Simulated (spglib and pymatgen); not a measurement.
Space group C2/c (No. 15); a = 10.771 Å, b = 10.415 Å, c = 7.714 Å, α = γ = 90.00°, β = 130.98°

| atom | site | symmetry | x | y | z |
|---|---|---|---|---|---|
| Rb | 4e | 2 | 0.0000 | 0.1981 | 0.7500 |
| Tm | 4e | 2 | 0.0000 | 0.2289 | 0.2500 |
| Mo | 8f | 1 | 0.1966 | 0.4999 | 0.2364 |
| O | 8f | 1 | 0.3095 | 0.0757 | 0.0610 |
| O | 8f | 1 | 0.2770 | 0.3418 | 0.3798 |
| O | 8f | 1 | 0.0230 | 0.3900 | 0.4670 |
| O | 8f | 1 | 0.1268 | 0.0818 | 0.1940 |

Q: Do the factor-group analysis of the Γ-point phonons.

A: Point group 2/m, 24 atoms in the primitive cell, 72 modes. Γ = 17Ag + 19Bg + 17Au + 19Bu. Acoustic: Au + 2Bu. IR active: 16Au + 17Bu. Raman active: 17Ag + 19Bg. Silent: none. (Labels as in phonopy's character tables, standard setting.)

Structure: Materials Project mp-1209114, relaxed with DFT. By spglib and pymatgen, symprec 0.01 Å.
